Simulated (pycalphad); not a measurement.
CALPHAD calculation (pycalphad, COST 507 light-alloy database (1999)), 1 atm. The database dates from 1999; later assessments differ in places, in temperatures and in the compounds included. Amounts are mole fractions of atoms.

Task: Give the equilibrium state of Mg-4.8Zn-1.14Cu (at.%) at 575 K.

Result: hcp, fraction 0.930, with 1.4 Zn, <0.01 Cu at.%; LAVES_C36, fraction 0.070, with 50.3 Zn, 16.3 Cu at.%.

Task: Give the equilibrium state of Mg-4.8Zn-1.14Cu (at.%) at 675 K.

Result: hcp, fraction 0.941, with 2.2 Zn, <0.01 Cu at.%; LAVES_C15, fraction 0.030, with 44.9 Zn, 21.6 Cu at.%; LAVES_C36, fraction 0.029, with 49.4 Zn, 17.0 Cu at.%.

Database names, with the compositions (at.%) that they take in these runs: LAVES_C15: Zn 42-45 Mg 33 Cu 22-24; LAVES_C36: Zn 49-53 Mg 33 Cu 13-17.
